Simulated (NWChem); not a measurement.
System: CH2FNO2Si; SMILES O[Si@@]1(F)N=CO1

```xyz
8

O      1.2864     1.3075     0.0651
Si     0.0034     0.3237    -0.0645
F     -1.3329     1.2113    -0.1134
N      0.1232    -1.0856    -1.1027
C      0.0021    -1.7190     0.0075
O     -0.1302    -0.9359     1.1213
H      1.1666     2.2098     0.3762
H     -0.0062    -2.8078     0.1672
```
Atoms are numbered in this order, from 1.

Results from NWChem. Pople sets run with spherical d functions. Coordinates come from a PBE0/def2-SVP optimisation. Core excitations by TDA in a window of 1s orbitals, non-relativistic and unshifted: absolute energies depend strongly on the exact-exchange share.

For level C K edge, BHandHLYP/6-311G**:

```
Item                                      Result
----------------------------------------  ------
first 1s excitation (eV)                   284.4
dipole oscillator strength of the first   0.0833
first state with f > 0.002 (eV)            284.4
dipole oscillator strength of that state  0.0833
```

Q: What are these values for level Si K edge, PBE0/6-311G**?

A: 
- first 1s excitation (eV) = 1802.9
- dipole oscillator strength of the first = 0.0014
- first state with f > 0.002 (eV) = 1804.4
- dipole oscillator strength of that state = 0.0055
